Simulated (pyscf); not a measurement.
HO–Si(OH)(OH)–OH (SMILES O[Si](O)(O)O) + H₂N–Si(OH)(OH)–OH (SMILES N[Si](O)(O)O) + H₂O (SMILES O) → HO–Si(OH)(OH)–NH–Si(OH)(OH)–OH (SMILES O[Si](O)(O)N[Si](O)(O)O) + H₂O (SMILES O) + H₂O (SMILES O) (multi-bond step; singlet surface; O–Si, H–N, H–O broken, N–Si, H–O, H–O formed). Single points on ωB97X-D3(BJ)/def2-SVP structures (PySCF, gas phase). Energies in kJ/mol from the separated reactants.

| level | barrier | reaction energy |
|---|---|---|
| ωB97X-D3(BJ)/def2-TZVP | 40.9 | +25.8 |
| PBE/def2-TZVP | 41.3 | +40.8 |
| B3LYP-D3(BJ)/def2-TZVP | … | +33.8 |
| PBE0-D3(BJ)/def2-TZVP | 30.9 | +31.9 |
| M06-2X/def2-TZVP | … | … |
| HF/def2-TZVP | 209.4 | +66.5 |

Question: Some entries are withheld; supply them.

Answer: 
- B3LYP-D3(BJ)/def2-TZVP, barrier: 47.1
- M06-2X/def2-TZVP, barrier: 43.1
- M06-2X/def2-TZVP, reaction energy: +37.9

On the reactant side the descent ends in an adduct with a N–Si contact, 27.7 kJ/mol under the separated species and 68.6 kJ/mol under the saddle at ωB97X-D3(BJ)/def2-TZVP. On the product side the descent ends in a bound adduct, 98.7 kJ/mol under the separated species and 113.8 kJ/mol under the saddle at ωB97X-D3(BJ)/def2-TZVP. At PBE0-D3(BJ) the saddle lies under the separated products, which points to a path from their complex (located at ωB97X-D3(BJ) alone), and parting the products costs more than the saddle. What is counted as formed (N–Si) is already present as a longer contact in the reactant adduct; forming that adduct is a step of its own. This is the saddle that the search found; another between the same sides may lie lower.
